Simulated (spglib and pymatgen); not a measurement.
**Ba2PrBiO6: a form to analyse**

```cif
data_Ba4Bi2O12Pr2
_chemical_formula_sum 'Ba4 Pr2 Bi2 O12'
_space_group_name_H-M_alt 'C2/m'
_space_group_IT_number 12
_space_group_name_Hall '-C 2y'
_cell_length_a 10.83400
_cell_length_b 6.27123
_cell_length_c 6.31072
_cell_angle_alpha 90.000
_cell_angle_beta 125.243
_cell_angle_gamma 90.000
loop_
_atom_site_label
_atom_site_type_symbol
_atom_site_symmetry_multiplicity
_atom_site_Wyckoff_symbol
_atom_site_fract_x
_atom_site_fract_y
_atom_site_fract_z
_atom_site_occupancy
Ba1 Ba 4 i 0.24842 0.00000 0.74174 1
Pr1 Pr 2 a 0.00000 0.00000 0.00000 1
Bi1 Bi 2 d 0.00000 0.50000 0.50000 1
O1 O 4 i 0.26264 0.00000 0.19316 1
O2 O 8 j 0.03796 0.26015 0.30137 1
```

Compute the powder pattern for neutron radiation (λ = 1.5401 Å).

Simulated powder pattern, neutron, λ = 1.5401 Å (kinematic, ideal powder, no thermal factors, coherent scattering alone; the 30 strongest lines at most, above 1 %, up to 2θ = 90°):

| 2θ (°) | d (Å) | I/Imax (%) | hkl |
|---|---|---|---|
| 19.94 | 4.448 | 25 | (-1 1 1) |
| 20.05 | 4.424 | 9.7 | (200) |
| 28.35 | 3.144 | 11 | (111) |
| 28.49 | 3.129 | 12 | (-3 1 1) |
| 33.41 | 2.679 | 15 | (201)+(021) |
| 33.47 | 2.674 | 8.3 | (-2 2 1) |
| 34.77 | 2.577 | 14 | (002) |
| 35.00 | 2.561 | 14 | (-4 0 2) |
| 35.04 | 2.558 | 38 | (220) |
| 40.51 | 2.224 | 100 | (-2 2 2) |
| 40.74 | 2.212 | 40 | (400) |
| 45.67 | 1.984 | 12 | (311)+(-1 3 1) |
| 45.69 | 1.983 | 10 | (-4 2 2) |
| 50.24 | 1.814 | 12 | (-5 1 3) |
| 50.43 | 1.808 | 11 | (420) |
| 58.43 | 1.578 | 18 | (-4 0 4) |
| 58.66 | 1.572 | 35 | (222) |
| 58.83 | 1.568 | 31 | (040) |
| 58.96 | 1.565 | 36 | (-6 2 2) |
| 61.47 | 1.507 | 17 | (023) |
| 62.00 | 1.495 | 19 | (-6 2 1) |
| 62.57 | 1.483 | 8.5 | (-6 0 4)+(-3 3 3) |
| 70.19 | 1.339 | 8.5 | (042)+(402) |
| 70.33 | 1.337 | 8.6 | (-4 4 2) |
| 73.94 | 1.280 | 9.2 | (-8 0 4) |
| 74.03 | 1.279 | 30 | (440) |
| 80.35 | 1.194 | 11 | (-3 1 5) |
| 80.68 | 1.190 | 12 | (-7 1 5) |
| 81.29 | 1.182 | 9.0 | (-9 1 3) |
| 87.65 | 1.112 | 20 | (-4 4 4) |

The structure is the DFT-relaxed one (GGA, GGA+U or r2SCAN) of Materials Project entry mp-1214573. (spglib and pymatgen; tolerance 0.01 Å.)
